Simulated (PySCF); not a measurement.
Gas-phase reaction: 2 WO2(OH)2 + O2 → 2 WO3 + 4 OH

Computed with PySCF and rigid-rotor harmonic-oscillator thermochemistry at 1 bar. † marks an energy on the PBE0/def2-TZVP geometry and frequencies; other levels use their own. CCSD(T) freezes the core. Open shells (unrestricted): O2 (multiplicity 3), OH (multiplicity 2, electronic degeneracy 4); the rest are closed-shell singlets. Spin-orbit splitting is ignored; it lowers the true energy and changes the entropy of OH. W: scalar-relativistic def2 core potential, no spin-orbit coupling. No R ln 2 is added for the mirror-image form of WO2(OH)2. CCSD(T) isn't extrapolated to the basis-set limit; its ΔH°(298 K) is 1260.8 kJ in def2-SVP and 1294.1 kJ in def2-TZVPP. The harmonic model lacks anharmonicity and excited electronic states, which grow with temperature; levels with a mode under 35 cm⁻¹ are left out. Warning, large T1 diagnostic: WO2(OH)2, WO3 (CCSD(T)/def2-SVP†).

ΔH° and ΔS° at 298 K: CCSD(T)/def2-SVP† 1261 kJ, 433 J/K; HF/def2-TZVP† 1072 kJ, 433 J/K; M06-2X/def2-TZVP† 1376 kJ, 433 J/K; PBE/def2-SVP 1391 kJ, 419 J/K; PBE0/def2-SVP† 1356 kJ, 433 J/K.

**Question.** With the heat capacities included, give log10 K (1 bar) at 800, 1000, 1400, 2000, 2500 K from CCSD(T)/def2-SVP†, HF/def2-TZVP†, M06-2X/def2-TZVP†, PBE/def2-SVP, PBE0/def2-SVP†.

**Answer.** 
```csv
T (K),CCSD(T)/def2-SVP†,HF/def2-TZVP†,M06-2X/def2-TZVP†,PBE/def2-SVP,PBE0/def2-SVP†
800,-59.9,-47.6,-67.4,-69.2,-66.1
1000,-43.6,-33.8,-49.6,-51.2,-48.6
1400,-25.1,-18.1,-29.4,-30.8,-28.7
2000,-11.4,-6.5,-14.4,-15.7,-13.9
2500,-5.1,-1.2,-7.5,-8.7,-7.1
```
